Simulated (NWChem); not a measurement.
```csv
,SMILES,formula,geometry optimised at
A,N[SiH]1N=CC=N1,C2H5N3Si,B3LYP/6-31G* (spherical d)
B,CC(C)(C)Cl,C4H9Cl,PBE0/def2-SVP
C,[CH3][GeH3],CH6Ge,PBE0/def2-SVP
D,N#C/C=N/[SiH2]N,C2H5N3Si,B3LYP/6-31G* (spherical d)
```

Question: Rank by dipole moment, lowest first, as NWChem gives it at B3LYP/def2-TZVP. Flexible species stand in one conformer each, which need not be the lowest.

Answer: C (0.71 D), A (1.31 D), B (2.17 D), D (3.84 D)
